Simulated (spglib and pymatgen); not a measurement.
```cif
data_F6NbRb2
_chemical_formula_sum 'Rb2 Nb1 F6'
_space_group_name_H-M_alt 'P-3m1'
_space_group_IT_number 164
_space_group_name_Hall '-P 3 2"'
_cell_length_a 6.14930
_cell_length_b 6.14930
_cell_length_c 4.60484
_cell_angle_alpha 90.000
_cell_angle_beta 90.000
_cell_angle_gamma 120.000
loop_
_atom_site_label
_atom_site_type_symbol
_atom_site_symmetry_multiplicity
_atom_site_Wyckoff_symbol
_atom_site_fract_x
_atom_site_fract_y
_atom_site_fract_z
_atom_site_occupancy
Rb1 Rb 2 d 0.66667 0.33333 0.29582 1
Nb1 Nb 1 a 0.00000 0.00000 0.00000 1
F1 F 6 i 0.16219 0.32438 0.22246 1
```

Q: List the strongest reflections for Cu Kα radiation (λ = 1.54184 Å).

A: Simulated powder pattern, Cu Kα, λ = 1.54184 Å (kinematic, ideal powder, no thermal factors, no anomalous dispersion; the 30 strongest lines at most, above 1 %, up to 2θ = 90°):

```json
[
 {"2θ (°)": "16.65", "d (Å)": "5.325", "I/Imax (%)": "6.2", "hkl": "(1 0 -1 0)"},
 {"2θ (°)": "19.28", "d (Å)": "4.605", "I/Imax (%)": "5.6", "hkl": "(0001)"},
 {"2θ (°)": "25.57", "d (Å)": "3.483", "I/Imax (%)": "100", "hkl": "(1 0 -1 1)+(0 1 -1 1)"},
 {"2θ (°)": "29.04", "d (Å)": "3.075", "I/Imax (%)": "68", "hkl": "(1 1 -2 0)"},
 {"2θ (°)": "33.66", "d (Å)": "2.663", "I/Imax (%)": "2.3", "hkl": "(2 0 -2 0)"},
 {"2θ (°)": "35.09", "d (Å)": "2.557", "I/Imax (%)": "2.4", "hkl": "(1 1 -2 1)"},
 {"2θ (°)": "39.08", "d (Å)": "2.305", "I/Imax (%)": "82", "hkl": "(0 2 -2 1)+(2 0 -2 1)"},
 {"2θ (°)": "39.12", "d (Å)": "2.302", "I/Imax (%)": "4.9", "hkl": "(0002)"},
 {"2θ (°)": "42.79", "d (Å)": "2.113", "I/Imax (%)": "27", "hkl": "(0 1 -1 2)+(1 0 -1 2)"},
 {"2θ (°)": "49.42", "d (Å)": "1.844", "I/Imax (%)": "31", "hkl": "(2 1 -3 1)+(1 2 -3 1)"},
 {"2θ (°)": "51.48", "d (Å)": "1.775", "I/Imax (%)": "14", "hkl": "(3 0 -3 0)"},
 {"2θ (°)": "52.55", "d (Å)": "1.742", "I/Imax (%)": "24", "hkl": "(2 0 -2 2)+(0 2 -2 2)"},
 {"2θ (°)": "60.19", "d (Å)": "1.537", "I/Imax (%)": "21", "hkl": "(2 2 -4 0)"},
 {"2θ (°)": "60.30", "d (Å)": "1.535", "I/Imax (%)": "1.6", "hkl": "(0003)"},
 {"2θ (°)": "61.16", "d (Å)": "1.515", "I/Imax (%)": "20", "hkl": "(1 2 -3 2)+(2 1 -3 2)"},
 {"2θ (°)": "63.03", "d (Å)": "1.475", "I/Imax (%)": "1.6", "hkl": "(0 1 -1 3)+(1 0 -1 3)"},
 {"2θ (°)": "63.83", "d (Å)": "1.458", "I/Imax (%)": "1.0", "hkl": "(2 2 -4 1)"},
 {"2θ (°)": "66.48", "d (Å)": "1.406", "I/Imax (%)": "14", "hkl": "(1 3 -4 1)+(3 1 -4 1)"},
 {"2θ (°)": "68.30", "d (Å)": "1.373", "I/Imax (%)": "13", "hkl": "(1 1 -2 3)"},
 {"2θ (°)": "70.86", "d (Å)": "1.330", "I/Imax (%)": "5.9", "hkl": "(2 0 -2 3)+(0 2 -2 3)"},
 {"2θ (°)": "74.14", "d (Å)": "1.279", "I/Imax (%)": "10", "hkl": "(4 0 -4 1)+(0 4 -4 1)"},
 {"2θ (°)": "74.17", "d (Å)": "1.279", "I/Imax (%)": "3.1", "hkl": "(2 2 -4 2)"},
 {"2θ (°)": "76.65", "d (Å)": "1.243", "I/Imax (%)": "9.6", "hkl": "(3 1 -4 2)+(1 3 -4 2)"},
 {"2θ (°)": "78.34", "d (Å)": "1.221", "I/Imax (%)": "1.7", "hkl": "(1 2 -3 3)+(2 1 -3 3)"},
 {"2θ (°)": "81.51", "d (Å)": "1.181", "I/Imax (%)": "8.3", "hkl": "(3 2 -5 1)"},
 {"2θ (°)": "83.12", "d (Å)": "1.162", "I/Imax (%)": "7.4", "hkl": "(4 1 -5 0)"},
 {"2θ (°)": "83.21", "d (Å)": "1.161", "I/Imax (%)": "7.4", "hkl": "(3 0 -3 3)+(0 3 -3 3)"},
 {"2θ (°)": "83.96", "d (Å)": "1.153", "I/Imax (%)": "5.8", "hkl": "(0 4 -4 2)+(4 0 -4 2)"},
 {"2θ (°)": "84.08", "d (Å)": "1.151", "I/Imax (%)": "1.1", "hkl": "(0004)"},
 {"2θ (°)": "86.49", "d (Å)": "1.125", "I/Imax (%)": "3.3", "hkl": "(1 0 -1 4)+(0 1 -1 4)"}
]
```

Structure: Materials Project mp-8994, relaxed with DFT. Analysis: spglib and pymatgen, 0.01 Å.
